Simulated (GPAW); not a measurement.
Worked example: self-consistent single point of Pt3Ti (P1, 4 atoms in the cell) in GPAW.

Method: PBE, GPAW PAW datasets PBE (gpaw-data 1.0.1) (plane waves; GPAW).

The change in words: atoms moved at random. Reference geometry:
```xyz
4
Lattice="3.9200 0.0000 0.0000 0.0000 3.9200 0.0000 0.0000 0.0000 3.9200" Properties=species:S:1:pos:R:3 pbc="T T T"
Ti     0.0000     0.0000     0.0000
Pt     0.0000     1.9600     1.9600
Pt     1.9600     0.0000     1.9600
Pt     1.9600     1.9600     0.0000
```

Reference input (self-consistent single point, DFT PBE, plane waves, GPAW PAW datasets PBE (gpaw-data 1.0.1)): mode = pw; ecut = 850 eV; xc = PBE; kpts = 6 6 6; mesh shift (steps) = 0 0 0; occupations.name = fermi-dirac; occupations.width = 0.1 eV; nbands = -12; convergence.density = 1e-05 e/electron; symmetry.symmorphic = false; symmetry.tolerance = 0.0005; maxiter = 150. This run's input differs from it in these lines:

```diff
@@ -8,6 +8,6 @@
                     [0.000000, 0.000000, 3.920000]],
-              scaled_positions=[[0.000000, 0.000000, 0.000000],
-                                [0.000000, 0.500000, 0.500000],
-                                [0.500000, 0.000000, 0.500000],
-                                [0.500000, 0.500000, 0.000000]],
+              scaled_positions=[[-0.010025, 0.016285, -0.006630],
+                                [0.009522, 0.493179, 0.511446],
+                                [0.513797, -0.004637, 0.490313],
+                                [0.486705, 0.495172, 0.004871]],
               pbc=True)
```

Output, abridged:

```
     iter     time        total  log10-change:
                         energy   eigst   dens
iter:   1 --:--:--   -32.004994
iter:   2 --:--:--   -31.021935   -1.38  -1.30
iter:   3 --:--:--   -30.494726   -2.39  -1.40
iter:   4 --:--:--   -29.447838   -1.35  -1.46
iter:   5 --:--:--   -29.321460   -2.44  -1.95
iter:   6 --:--:--   -29.295666   -3.38  -2.16
iter:   7 --:--:--   -29.319031c  -2.62  -2.25
iter:   8 --:--:--   -29.291994c  -3.36  -2.52
iter:   9 --:--:--   -29.293366c  -4.57  -2.82
iter:  10 --:--:--   -29.294090c  -4.52  -2.93
iter:  11 --:--:--   -29.292456c  -4.35  -3.07
   [... 2 lines left out ...]
iter:  14 --:--:--   -29.292279c  -5.27  -3.52
iter:  15 --:--:--   -29.292067c  -6.05  -3.62
iter:  16 --:--:--   -29.291977c  -5.60  -3.72
iter:  17 --:--:--   -29.292046c  -6.52  -4.07
iter:  18 --:--:--   -29.292068c  -7.72c -4.16
iter:  19 --:--:--   -29.292075c  -7.15  -4.28
iter:  20 --:--:--   -29.292072c  -7.58c -4.47
iter:  21 --:--:--   -29.292068c  -7.73c -4.55
iter:  22 --:--:--   -29.292046c  -7.19  -4.55
iter:  23 --:--:--   -29.292049c  -8.75c -4.69
iter:  24 --:--:--   -29.292062c  -7.67c -4.74
iter:  25 --:--:--   -29.292057c  -8.36c -4.99
iter:  26 --:--:--   -29.292055c  -8.73c -5.15c
Converged after 26 iterations.

Dipole moment: (-0.049016, -0.929796, 0.103339) |e|*Ang

Energy contributions relative to reference atoms: (reference = -1524350.102584)

Kinetic:         -8.358734
Potential:       +0.830225
External:        +0.000000
XC:             -20.298708
Entropy (-ST):   -0.057332
Local:           -1.436172
SIC:             +0.000000
--------------------------
Free energy:    -29.320721
Extrapolated:   -29.292055

Showing only first 2 kpts
 Kpt  Band  Eigenvalues  Occupancy
  0    28     12.24698    0.87721
  0    29     13.36189    0.00002
  0    30     13.48211    0.00001
  0    31     13.92879    0.00000

  1    28     12.22815    0.97076
  1    29     12.26253    0.80151
  1    30     13.20452    0.00011
  1    31     13.28403    0.00005

Fermi level: 12.22230

No gap
No difference between direct/indirect transitions
Energy (eV): -29.292055

Forces in eV/Ang:
  0 Ti    0.21615   -0.40501    0.15762
  1 Pt   -0.57632    0.24282   -0.31613
  2 Pt   -0.26862   -0.00654    0.39262
  3 Pt    0.62916    0.16801   -0.23380

Stress tensor:
    -0.039629    -0.000082    -0.003297
    -0.000082    -0.036719     0.001981
    -0.003297     0.001981    -0.042656
Stress (GPa, Voigt): [-6.3492 -5.883  -6.8343  0.3175 -0.5282 -0.0132]
```

The run converged in 26 iterations. GPAW prints stress with tension positive. Against the reference run the free energy rises by 18.6 meV/atom, the pressure goes from 5.29 to 6.36 GPa and the largest force goes from 0.000 to 0.701 eV/Å.

The starting cell has typed, rounded lattice constants, without a prior relaxation at this level. For this run, on top of that: atoms moved at random. Spin polarisation is off. With a pressure of about 6 GPa the cell is away from its equilibrium volume at this level.

Cost on one core of a shared machine: roughly 6 min.
